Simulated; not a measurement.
Potential energy curve for NH, triplet.

Levels of theory: FCI = full CI/cc-pVDZ, frozen core; UMP2 = MP2 on UHF/cc-pVDZ, frozen core; NEVPT2 = SC NEVPT2 on CASSCF(6,5)/cc-pVDZ, frozen core; UCCSDT = CCSDT on UHF/cc-pVDZ, frozen core; UCCSDT(Q) = unnamed code with CCSDT(Q) on UHF/cc-pVDZ, frozen core.

Energies are in kcal/mol, each relative to the lowest point of its own curve near equilibrium.

```tsv
R / Å	FCI	UMP2	NEVPT2	UCCSDT	UCCSDT(Q)
0.82	39.9	38.4	40.4	39.9	39.9
0.88	19.0	17.8	19.3	19.0	19.0
0.93	8.6	7.7	8.8	8.6	8.6
0.98	2.7	…	2.8	2.7	2.7
1.01	0.9	…	0.9	0.9	0.9
1.04	0.0	0.0	0.0	0.0	0.0
1.08	0.1	…	0.0	0.1	0.1
1.15	2.8	…	2.6	2.8	2.8
1.20	6.0	7.8	5.8	6.1	6.0
1.26	10.8	13.6	10.5	10.9	10.8
1.41	24.6	…	24.1	24.6	24.6
1.57	38.7	…	38.1	38.7	38.7
1.72	49.5	59.6	48.9	49.5	49.5
1.88	57.9	64.2	57.2	58.0	57.9
2.10	64.9	66.8	64.1	64.9	64.9
2.27	67.8	67.6	66.9	67.8	67.7
2.55	70.0	68.1	69.0	70.0	70.0
2.83	70.8	68.3	69.8	70.8	70.8
3.15	71.2	68.4	70.2	71.2	71.2
3.62	71.4	68.4	70.4	71.3	71.4
4.10	71.5	68.5	70.5	71.4	71.4
```

**Question.** What belongs in the gaps?

**Answer.** 
- 0.98, UMP2: 2.2
- 1.01, UMP2: 0.6
- 1.08, UMP2: 0.5
- 1.15, UMP2: 3.9
- 1.41, UMP2: 32.8
- 1.57, UMP2: 50.6

The unrestricted determinant behind UMP2, UCCSDT, UCCSDT(Q) is spin-contaminated at 1.41 to 4.10 Å (<S²> up to 3.0, against 2.00 for a pure triplet).
